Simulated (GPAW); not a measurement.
Short convergence ladders for ZnSnP2 (Pmm2, 4 atoms in the cell)

```xyz
4
Lattice="4.0239 0.0000 0.0000 0.0000 4.0239 0.0000 0.0000 0.0000 5.6513" Properties=species:S:1:pos:R:3 pbc="T T T"
Zn     0.0000     0.0000     0.0500
Sn     2.0120     2.0120     2.8256
P      0.0000     2.0120     1.2832
P      2.0120     0.0000     4.3681
```

Base method: LDA (Perdew-Wang 92), GPAW PAW datasets LDA (gpaw-data 1.0.1) (plane waves; GPAW).

Base settings: mode = pw; ecut = 850 eV; xc = LDA; kpts = 3 3 2; mesh shift (steps) = 0 0 0; occupations.name = fermi-dirac; occupations.width = 0.02 eV; nbands = -4; convergence.density = 1e-05 e/electron; convergence.energy = 1e-05 eV/electron.

The count of work is k-points × plane waves × bands × iterations; it is no time. Core times come from one kind of shared machine, to one figure; runs under 30 s give none.

**Shifted k-point meshes**

In this ladder: kpts_shift = 0.5 0.5 0.5.

Only quantities that move along the ladder and can be compared are tabulated.

```csv
kpts,free energy less the last step's (meV/atom),pressure (GPa),largest difference of a force vector from the last step's (eV/Å),count of work / last,core time / last (rough)
2 2 1,-164.20,-5.12,0.108,0.0039,–
2 2 2,-287.23,-6.14,0.056,0.0047,–
3 3 2,-59.22,-4.33,0.006,0.015,–
4 4 3,-18.82,-3.96,0.019,0.032,0.06
6 6 4,-2.47,-3.83,0.007,0.070,0.1
8 8 6,-0.46,-3.82,0.003,0.19,0.3
10 10 7,-0.10,-3.82,0.001,0.39,0.6
11 11 8,-0.05,-3.82,0.002,0.56,0.5
13 13 9,0.00,-3.82,0.000,1.0,1
```

Coarsest kpts that holds the forces within 0.01 eV/Å of the last step, with all finer ones: 6 6 4, at 0.070 of the last step's count of work and about 0.1 of the last step's time; the step before is off by 0.019 eV/Å.

Coarsest kpts that holds the free energy within 1 meV/atom of the last step, with all finer ones: 8 8 6, at 0.19 of the last step's count of work and about 0.3 of the last step's time; the step before is off by 2.5 meV/atom.

Coarsest kpts that holds the pressure within 0.05 GPa of the last step, with all finer ones: 6 6 4, at 0.070 of the last step's count of work and about 0.1 of the last step's time; the step before is off by 0.14 GPa.

**The width of Fermi-Dirac smearing**

The mesh stays at the base's, so the ladder's end is converged at best in this setting alone.

Narrow widths need finer meshes than wide ones, so the last steps can hold mesh noise.

Only quantities that move along the ladder and can be compared are tabulated; pressure and forces are left out, as mesh noise rules them at narrow widths.

| occupations.width | free energy less the last step's (meV/atom) | energy extrapolated to zero width less the last step's (meV/atom) |
|---|---|---|
| 1 eV | -485.85 | 117.63 |
| 0.5 eV | -77.39 | 27.39 |
| 0.2 eV | -6.00 | 0.67 |
| 0.1 eV | 0.00 | 0.00 |

Widest occupations.width that holds the free energy within 5 meV/atom: not settled: the last two steps still differ by 6.0 meV/atom, over half the tolerance, so the ladder does not show it.

Widest occupations.width that holds the energy extrapolated to zero width within 2 meV/atom of the last step, with all finer ones: 0.2 eV; the step before is off by 27 meV/atom.

On the base run: the starting cell comes from a database of computed structures (which also holds hypothetical and non-ambient phases and stackings), without a prior relaxation at this level. Its lattice was rescaled by up to half a per cent. One atom was moved a little off its site on purpose. In the base run, with a pressure of about -3 GPa the cell is away from its equilibrium volume at this level.
